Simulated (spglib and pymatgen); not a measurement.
# ZnCu$_{2}$SiSe$_{4}$ structure problem

The cell below is in an arbitrary setting: basis, origin, orientation and order of atoms are not standard.

```cif
data_Cu4Se8Si2Zn2
_chemical_formula_sum 'Cu4 Se8 Si2 Zn2'
_space_group_name_H-M_alt 'P 1'
_space_group_IT_number 1
_cell_length_a 9.44641
_cell_length_b 10.40239
_cell_length_c 12.27209
_cell_angle_alpha 32.043
_cell_angle_beta 140.331
_cell_angle_gamma 118.468
loop_
_space_group_symop_operation_xyz
  'x, y, z'
loop_
_atom_site_label
_atom_site_type_symbol
_atom_site_fract_x
_atom_site_fract_y
_atom_site_fract_z
_atom_site_occupancy
Cu1 Cu 0.33268 0.74806 0.10237 1
Cu2 Cu 0.83834 0.74806 0.60803 1
Cu3 Cu 0.99010 0.59630 0.25979 1
Cu4 Cu 0.48444 0.59630 0.75413 1
Se1 Se 0.50881 0.21269 0.15042 1
Se2 Se 0.33367 0.38783 0.47528 1
Se3 Se 0.98911 0.21269 0.63072 1
Se4 Se 0.26145 0.69579 0.90747 1
Se5 Se 0.06133 0.89591 0.20735 1
Se6 Se 0.59409 0.88943 0.71383 1
Se7 Se 0.81397 0.38783 0.95558 1
Se8 Se 0.72869 0.75483 0.34843 1
Si1 Si 0.74110 0.10039 0.00287 1
Si2 Si 0.58168 0.25981 0.34345 1
Zn1 Zn 0.06201 0.27813 0.82513 1
Zn2 Zn 0.26077 0.07937 0.52389 1
```

Question: Find the space group, the conventional cell and the occupied Wyckoff positions.

Answer: Orthorhombic, point group mm2, Pearson symbol oP16; the primitive cell holds 16 atoms. Sites, in one of the equivalent choices of origin:

Space group Pmn2₁ (No. 31); a = 7.834 Å, b = 6.844 Å, c = 6.511 Å, α = 90.00°, β = 90.00°, γ = 90.00°

```tsv
atom	site	symmetry	x	y	z
Zn	2a	m..	0.0000	0.6506	0.1566
Si	2a	m..	0.0000	0.3297	0.6552
Cu	4b	1	0.2528	0.1741	0.1632
Se	2a	m..	0.5000	0.3501	0.0395
Se	2a	m..	0.0000	0.3173	0.0132
Se	4b	1	0.2401	0.1624	0.5351
```

Coordinates from mp-1104843 of the Materials Project (computed, not measured). Worked out with spglib and pymatgen to 0.01 Å.
